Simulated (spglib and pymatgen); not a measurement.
A powder of BaCu₂GeS₄ is trigonal.

Simulated powder pattern, Cu Kα, λ = 1.54184 Å (kinematic, ideal powder, no thermal factors, no anomalous dispersion; the 18 strongest lines at most, above 1 %, up to 2θ = 90°):

```tsv
2θ (°)	I/Imax (%)
16.31	23
23.71	31
28.21	100
28.44	94
29.02	18
30.72	12
32.95	26
33.17	38
37.35	43
40.49	38
47.60	18
49.80	35
50.22	32
50.72	24
53.44	24
55.59	11
59.18	13
66.16	13
```

What lattice and cell parameters give these lines?

Centring P, a = b = 6.2770 Å, c = 15.5580 Å, α = β = 90.00°, γ = 120.00°. Lines: 16.31° (1 0 -1 0), 23.71° (0 1 -1 3)+(1 0 -1 3), 28.21° (0 1 -1 4)+(1 0 -1 4), 28.44° (1 1 -2 0), 29.02° (1 1 -2 1), 30.72° (1 1 -2 2), 32.95° (2 0 -2 0), 33.17° (0 1 -1 5)+(1 0 -1 5), 37.35° (2 0 -2 3)+(0 2 -2 3), 40.49° (2 0 -2 4)+(0 2 -2 4), 47.60° (1 2 -3 3)+(2 1 -3 3), 49.80° (1 0 -1 8)+(0 1 -1 8), 50.22° (1 2 -3 4)+(2 1 -3 4), 50.72° (3 0 -3 1)+(0 3 -3 1), 53.44° (1 2 -3 5)+(2 1 -3 5), 55.59° (1 1 -2 8), 59.18° (2 2 -4 1), 66.16° (2 1 -3 8)+(1 2 -3 8). The structure behind the pattern has space group P3₁21 (No. 152); the lines alone need not fix it.

Structure: Materials Project mp-17947, relaxed with DFT. Worked out with spglib and pymatgen to 0.01 Å.
